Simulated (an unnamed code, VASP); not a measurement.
**Cross-check of Mo2H2NO2 (Mo2N(OH)2 MXene bilayer, AA) between VASP and the unnamed code**

Aim: how closely do two programs agree when they are given the same cell, functional and k mesh? The structure shown is the start of the unnamed-code relaxation below; VASP solves that cell, so the two are compared at the walk's first step.

Method: plane waves, with VASP 6.6.1 beside it; PBE with D4, in the unnamed code.

### 1. Set-up

The cell holds 14 atoms: 4 H, 4 O, 4 Mo and 2 N. Its edges and angles: a = 2.953 Å, b = 2.953 Å, c = 61.805 Å, α = 90.0°, β = 90.0°, γ = 120.0°. Vacuum lies along c.

### 2. The unnamed code: relaxation, PBE with D4

The unnamed code runs on its default PAW (the set named soft_2) files.

The two programs are compared at the cell with which this relaxation starts, whose forces are those of its first step.

Input file input.yaml:

```yaml
crystal:
  lattice:
    - [2.953236, 0.0, 0.0]
    - [-1.476618, 2.5575773994, 0.0]
    - [0.0, 0.0, 61.8046380206]
  atoms:
    - { symbol: H, position: [0.3333333333, 0.6666666667, 0.3753763592] }
    - { symbol: O, position: [0.3333333333, 0.6666666667, 0.3912327743] }
    - { symbol: Mo, position: [0.6666666667, 0.3333333333, 0.4095306125], spin: 1.0 }
    - { symbol: "N", position: [0.0, 0.0, 0.4283846707] }
    - { symbol: Mo, position: [0.3333333333, 0.6666666667, 0.4472387289], spin: 1.0 }
    - { symbol: O, position: [0.6666666667, 0.3333333333, 0.465536567] }
    - { symbol: H, position: [0.6666666667, 0.3333333333, 0.4813929822] }
    - { symbol: H, position: [0.3333333333, 0.6666666667, 0.5186070178] }
    - { symbol: O, position: [0.3333333333, 0.6666666667, 0.534463433] }
    - { symbol: Mo, position: [0.6666666667, 0.3333333333, 0.5527612711], spin: -1.0 }
    - { symbol: "N", position: [0.0, 0.0, 0.5716153293] }
    - { symbol: Mo, position: [0.3333333333, 0.6666666667, 0.5904693875], spin: -1.0 }
    - { symbol: O, position: [0.6666666667, 0.3333333333, 0.6087672257] }
    - { symbol: H, position: [0.6666666667, 0.3333333333, 0.6246236408] }
  periodic: [true, true, false]
magnetization:
  spin_polarized: true
kpoints:
  mp_grid: { grid: [12, 12, 1] }
hamiltonian:
  xc: pbe
  dispersion: d4
scf:
  occupations: { method: fermi_dirac, width: 0.05 }
  convergence: { dr2_threshold: 1.0e-09 }
relax:
  f_tol: 0.004
  max_steps: 90
  cell: {}
output:
  write_potential: true
  write_density: true
  volumetric_format: npy
```

Launch:

```
dft run input.yaml --threads 4 --pin off --max-ram 12288MiB --backend cpu --events-out ev --progress --plain --runs-dir out
```

Numbers of over 12 decimals in the logs are rounded to 6 here.

The program printed:

```text
Warning: relax.cell: scf.convergence.dr2_threshold = 1e-9 eV is looser than the 2.16921207537e-10 eV advised for a relaxation that steers and ends on the stress (1e-10 eV for each atom of the cell: 14, times the square of relax.cell.stress_2d_tol = 0.05 N/m over 25.4 Å (the atoms' height at the walk's start and 5 Å past either face), 1.968e-2 GPa, over a crystal's default 0.05). What an SCF threshold leaves in a stress goes as its square root, and in the free energy as the threshold itself, and one threshold admits the most on a small cell: [figures from the program's tests cut] Set scf.convergence.dr2_threshold to 2.16921207537e-10 eV or tighter. [rest of the remark cut]
Engine: dft, x86_64-unknown-linux-gnu
Pseudopotentials: kind: paw
Pseudopotential: H, paw, valence charge 1, recommended cutoff 420 eV (normal), H.paw
Pseudopotential: O, paw, valence charge 6, recommended cutoff 420 eV (normal), O.paw
Pseudopotential: Mo, paw, valence charge 14, recommended cutoff 420 eV (normal), Mo.paw
Pseudopotential: N, paw, valence charge 5, recommended cutoff 420 eV (normal), N.paw
Functional definition: PBE
  parameter kappa = 0.804
  parameter beta = 0.066725
  exchange = pbe_x(kappa = kappa, mu = beta*pi^2/3)
  correlation = pbe_c(beta = beta)
Crystal: 14 atoms, lattice volume = 466.818 Å³
Basis set: ecut = 420 eV, 8979 PW (Γ), exchange–correlation on 40×40×864 points (8 copies of the dense FFT grid, shifted against one another)
Bands: 63, of which v1, the nominal top of the filled ones, is band 47 counted from 1 (46 counted from 0)
Symmetry: 6 space group operations
Space group: P3m1 (ITA 156), of the structure as read, at distance tolerance 7.8e-5 Å
Magnetic group: BNS 164.87 (UNI 1317), of the structure as read, at distance tolerance 7.8e-5 Å
k-points: 19 of 144 (time reversal used)
Non-local potential: H, projectors of the file, l = 0: 2, l = 1: 1
Non-local potential: O, projectors of the file, l = 0: 2, l = 1: 2, l = 2: 1
Non-local potential: Mo, projectors of the file, l = 0: 3, l = 1: 2, l = 2: 2, l = 3: 1
Non-local potential: N, projectors of the file, l = 0: 2, l = 1: 2, l = 2: 1
PAW form: soft (Blöchl's): semilocal exchange-correlation on the pseudo side does not see the compensation charge
PAW one-centre angular grid: H, 110 points (default); XC on 64 Gauss nodes
PAW one-centre angular grid: O, 110 points (default); XC on 64 Gauss nodes
PAW one-centre angular grid: Mo, 590 points (default); XC on 64 Gauss nodes
PAW one-centre angular grid: N, 110 points (default); XC on 64 Gauss nodes
Initial density: superposition of atomic densities (neutral atoms: chi_scale 0, normalization atom)
Starting moments: Σ|m| = 4 μB on 4 of 14 sites
Starting magnetic order: antiferromagnet; an inversion exchanges its spin sublattices: spin-degenerate at every k-point
Initial wavefunctions: pseudopotential atomic-orbital guess
Functional: x = pbe(κ = 0.804, μ = 0.219515), c = pbe(β = 0.066725)
SCF iter   1: F=—  HF=-22938.987164 eV  |F-HF|=—  |Δ(HF+E_count)|=         —  Δρ=4.90e-2 (↑4.90e-2 ↓4.90e-2)  dr2=5.76e1  dr2_m=1.39e-1  M=0.000 μB ∫|m|=2.518 μB  β_m=0.30  ethr=3.10e-3  ⟨swp⟩=12.5  Hψ=17205  notcnv=0  defer=47
Mixer restart at iter 1: flushing history
preconditioner: auto → LDOS  [metal: Δε(μ)=0.057 eV  Ē_g=13.621 eV  σ=0.050 eV  W_gap=0.27  n_scr=40 (ndim 8)  ℏωp=13.5 eV  f_vac=0.713  D(μ)=6.30/eV (n_scr^D=30)]
spin=Collinear: LDOS preconditioning applied to the charge; magnetization (m = ρ↑ − ρ↓) channel mixes plain (no charge-response kernel on spin).
SCF iter   2: F=—  HF=-22929.157587 eV  |F-HF|=—  |Δ(HF+E_count)|=    9.83e0  Δρ=3.11e-2 (↑3.11e-2 ↓3.10e-2)  dr2=2.41e1  dr2_m=7.65e-2  M=0.000 μB ∫|m|=2.415 μB  β_m=0.52  ethr=3.10e-3  ⟨swp⟩=4.4  Hψ=6015  notcnv=0  defer=196
SCF iter   3: F=—  HF=-22924.255430 eV  |F-HF|=—  |Δ(HF+E_count)|=    4.90e0  Δρ=7.69e-3 (↑7.69e-3 ↓7.67e-3)  dr2=4.10e1  dr2_m=2.64e-2  M=-0.001 μB ∫|m|=1.879 μB  β_m=0.64  ethr=3.10e-3  ⟨swp⟩=8.2  Hψ=7464  notcnv=0  defer=205
SCF iter   4: F=—  HF=-22923.992943 eV  |F-HF|=—  |Δ(HF+E_count)|=   2.62e-1  Δρ=5.53e-3 (↑5.53e-3 ↓5.53e-3)  dr2=1.92e1  dr2_m=2.31e-2  M=0.001 μB ∫|m|=1.753 μB  β_m=0.74  ethr=3.10e-3  ⟨swp⟩=5.2  Hψ=4264  notcnv=0  defer=134
[...]
SCF converged after 4 iterations
Magnetization: -0.0000 μB (47.0000 up, 47.0000 down)
Absolute magnetization: 0.0000 μB (∫|ρ↑−ρ↓|, with the PAW one-centre terms)
Spin contamination: 0.0000 ħ² per cell (⟨S²⟩ above its minimum at these occupations)
Per-site moments (μB) at R_I (Å): [(4.812587954422149e-8, 0.403610), (1.2344857905134146e-7, 0.403610), (2.6944371314230204e-7, 0.891815), (-2.6671926347808773e-8, 0.892800), (1.5597927681442675e-7, 0.886042), (-2.2695434852042877e-9, 0.407335), (-1.9454120732337494e-9, 0.407335), (9.791357577599345e-11, 0.407335), (-1.4173729405929482e-8, 0.407335), (-1.5952539967977757e-7, 0.886042), (-1.8240437821609432e-8, 0.892800), (-2.4306850499490827e-7, 0.891815), (-1.5320329682129465e-7, 0.403610), (-5.4528896744273535e-8, 0.403610)]
Free energy (F): -22927.524537 eV
Harris-Foulkes:  -22927.524537 eV  (|F-HF|=1.16e-9)
Internal energy: -22927.474989 eV  (E = F + TS)
E sigma→0 (E₀):  -22927.499763 eV
Entropy (-TS):   -0.049548 eV (-3.539 meV/atom)
Fermi energy:    -2.394102 eV
--- Per-component energies (eV) ---
  E_band       = -2115.868642
  E_kinetic    = 2795.103034
  E_local      = -1089825.165678  (includes V_loc(G=0)·N_el)
  E_nonlocal   = 863.642619
  E_hartree    = 543151.505122
  E_xc         = -1184.240091
  E_vxc        = -1491.138593  (∫ρ·V_xc dr)
  E_paw        = -13696.132828  (= ΣΔE_a)
  E_vpaw       = -761.337462  (= ΣTr[D̂ρ^β])
  E_aug_tail   = 0.005494  (compensation charges beyond the density's cutoff)
  E_ewald      = 534971.124918
  E_disp       = -3.317579  (pairwise vdW)
  E_smearing   = -0.049548  (= −TS)
  E_closure    = 0.000000  (closes the sum)
  Σ components = -22927.524537   (vs F -22927.524537, Δ=0.00e0)
--- Forces (eV/Å), atoms counted from 1 ---
  atom   1  H      0.00000000    -0.00000000     0.00067503
  atom   2  O      0.00000000    -0.00000000    -0.00148747
  atom   3  Mo    -0.00000000    -0.00000000     0.00071666
  atom   4  N      0.00000000     0.00000000     0.00020986
  atom   5  Mo     0.00000000     0.00000000    -0.00006510
  atom   6  O      0.00000000     0.00000000    -0.00008085
  atom   7  H      0.00000000     0.00000000    -0.00007096
  atom   8  H     -0.00000000    -0.00000000     0.00006968
  atom   9  O     -0.00000000    -0.00000000     0.00008471
  atom  10  Mo    -0.00000000    -0.00000000     0.00006397
  atom  11  N     -0.00000000    -0.00000000    -0.00020976
  atom  12  Mo     0.00000000     0.00000000    -0.00071626
  atom  13  O      0.00000000     0.00000000     0.00148432
  atom  14  H      0.00000000     0.00000000    -0.00067267
  max |Σ_I F_I| component: 1.18e-6 eV/Å
--- 2D stress c σ (N/m, compression-positive) ---
       -0.018808       0.000000      -0.000000
        0.000000      -0.018808      -0.000000
       -0.000000      -0.000000      -0.000000
  P = ½ c Tr σ = -0.0188 N/m
--- Band table (eV; the first three rows and the last of 38) ---
  k-point 0 ↑: bands = [... 43 lower, -3.7501, -3.7501, -3.7501, -3.7499, -3.7499, -2.9144, -2.7268, -2.7268, ... 12 higher]
  k-point 1 ↑: bands = [... 43 lower, -4.0969, -3.5926, -3.5923, -3.5920, -3.5503, -2.9164, -2.8479, -2.7213, ... 12 higher]
  k-point 2 ↑: bands = [... 43 lower, -4.5458, -3.4549, -3.3944, -3.1855, -3.1269, -3.1266, -3.0343, -2.3275, ... 12 higher]
  k-point 18 ↓: bands = [... 43 lower, -2.9239, -2.9042, -2.9042, -2.5654, -2.5539, -1.3877, -1.3877, -1.3612, ... 12 higher]
  the weakly bound empty levels are not read free of the cell's end (no_gap_told)
--- Relaxed structure (16 steps of the walk, 15 accepted, 2 SCFs on fresh bases) ---
  F+E_penalty+E_count = -22927.52453692 eV   max|allowed force component| = 1.488e-3 eV/Å   (the final SCF, on the basis selected at the relaxed cell)
  cell:  # Å, volume = 421.5463 Å³
    - [2.806382, 0, 0]
    - [-1.403191, 2.430398, 0]
    - [0, 0, 61.8046380206]
  atoms:
    - { symbol: H, position: [0.333333, 0.666667, 0.356423] }
    - { symbol: O, position: [0.333333, 0.666667, 0.372255] }
    - { symbol: Mo, position: [0.666667, 0.333333, 0.395414] }
    - { symbol: N, position: [-3.776377890692315e-17, 0, 0.418633] }
    - { symbol: Mo, position: [0.333333, 0.666667, 0.442133] }
    - { symbol: O, position: [0.666667, 0.333333, 0.464950] }
    - { symbol: H, position: [0.666667, 0.333333, 0.480927] }
    - { symbol: H, position: [0.333333, 0.666667, 0.519073] }
    - { symbol: O, position: [0.333333, 0.666667, 0.535050] }
    - { symbol: Mo, position: [0.666667, 0.333333, 0.557867] }
    - { symbol: N, position: [3.7763780667442226e-17, 0, 0.581367] }
    - { symbol: Mo, position: [0.333333, 0.666667, 0.604586] }
    - { symbol: O, position: [0.666667, 0.333333, 0.627745] }
    - { symbol: H, position: [0.666667, 0.333333, 0.643577] }
```

Run time: 10 min. Hardware: 4 threads of Intel Xeon Platinum 8375C at 2.90GHz (Ice Lake), shared host; peak memory 1.6 GiB.

(Part 1 of 2 ends here.)

[Lines on the potential files, build, host, timing and source positions are cut from VASP's logs without a mark.]

[Logs are printed without paths, hosts, clocks, repeated set-up lines and the standing remarks that a program may print on its own settings, such as how far it seeks lower states.]

[Hosts, paths, dates, database ids (printed as entryN), source tags and the programs' standing remarks are cut or masked in the printed files.]

[VASP runs that did not converge can be left out without a line of their own.]
